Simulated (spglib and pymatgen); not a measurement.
Simulated powder pattern, Co Kα, λ = 1.79026 Å (kinematic, ideal powder, no thermal factors, no anomalous dispersion; the 14 strongest lines at most, above 1 %, up to 2θ = 90°):

```json
[
 {"2θ (°)": "17.55", "I/Imax (%)": "61"},
 {"2θ (°)": "20.97", "I/Imax (%)": "53"},
 {"2θ (°)": "23.76", "I/Imax (%)": "44"},
 {"2θ (°)": "27.71", "I/Imax (%)": "90"},
 {"2θ (°)": "28.35", "I/Imax (%)": "81"},
 {"2θ (°)": "33.32", "I/Imax (%)": "63"},
 {"2θ (°)": "35.72", "I/Imax (%)": "40"},
 {"2θ (°)": "37.31", "I/Imax (%)": "100"},
 {"2θ (°)": "38.48", "I/Imax (%)": "72"},
 {"2θ (°)": "41.16", "I/Imax (%)": "83"},
 {"2θ (°)": "41.78", "I/Imax (%)": "43"},
 {"2θ (°)": "44.47", "I/Imax (%)": "32"},
 {"2θ (°)": "57.24", "I/Imax (%)": "31"},
 {"2θ (°)": "63.84", "I/Imax (%)": "50"}
]
```

Question: Which structure gives this pattern?
(A) NaMnP2O7, P-1 (No. 2), a = 6.4182 Å, b = 6.6543 Å, c = 6.7838 Å, α = 87.70°, β = 82.38°, γ = 66.30°
(B) NaCuPO4, P2₁2₁2₁ (No. 19), a = 4.8479 Å, b = 7.3116 Å, c = 9.8383 Å, α = β = γ = 90.00°
(C) NaP4(RuO7)2, P1 (No. 1), a = 4.8576 Å, b = 7.0831 Å, c = 8.0412 Å, α = 91.12°, β = 92.64°, γ = 106.99°
(D) NaFeP2O7, P2₁ (No. 4), a = 4.9052 Å, b = 8.2568 Å, c = 7.1684 Å, α = γ = 90.00°, β = 107.11°

Answer: B, NaCuPO4, P2₁2₁2₁ (No. 19), a = 4.8479 Å, b = 7.3116 Å, c = 9.8383 Å, α = β = γ = 90.00°

Other candidates: NaP4(RuO7)2, DFT-relaxed, Materials Project mp-1220996; NaFeP2O7, DFT-relaxed, Materials Project mp-752506; NaMnP2O7, DFT-relaxed, Materials Project mp-1192230.

The structure is the DFT-relaxed one (GGA, GGA+U or r2SCAN) of Materials Project entry mp-581303. Worked out with spglib and pymatgen to 0.01 Å.
